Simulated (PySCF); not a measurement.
Gas-phase reaction: Li2O + H + OH ⇌ 2 LiOH

Computed with PySCF (xtb for GFN2) and rigid-rotor harmonic-oscillator thermochemistry at 1 bar. 'Table' is the NASA 1993 thermochemical table (part measured, part estimated). † marks an energy on the PBE0/def2-TZVP geometry and frequencies; other levels use their own. MP2 freezes the core. 6-31G* has spherical d functions here. Open shells (unrestricted): H (multiplicity 2), OH (multiplicity 2, electronic degeneracy 4); the rest are closed-shell singlets. GFN2 has no spin-polarisation term. Spin-orbit splitting is ignored; it lowers the true energy and changes the entropy of OH. B3LYP is the form with VWN-RPA correlation. For Li the outer core is correlated in a valence basis, which is rough. MP2 isn't extrapolated to the basis-set limit; its ΔH°(298 K) is -521.4 kJ in def2-SVP and -568.6 kJ in def2-TZVPP. The harmonic model lacks anharmonicity and excited electronic states, which grow with temperature; levels with a mode under 35 cm⁻¹ are left out. The table's entry may be an old estimate for Li2O, OH, LiOH (not checked at source).

log10 K (1 bar standard state):

```tsv
T (K)	table	B3LYP/6-31G*	BLYP/def2-TZVP†	GFN2-xTB	MP2/def2-SVP†	PBE0/def2-SVP†
500	52.8	47.9	51.5	68.4	48.7	49.7
600	43.1	39.0	41.9	56.0	39.5	40.4
1400	15.1	13.4	14.4	20.3	13.4	13.8
1600	12.5	11.0	11.8	17.0	10.9	11.3
1800	10.4	9.2	9.8	14.4	9.0	9.3
```
Ten kJ in ΔG° is worth 1.04 decades in K at 500 K and 0.29 at 1800 K.
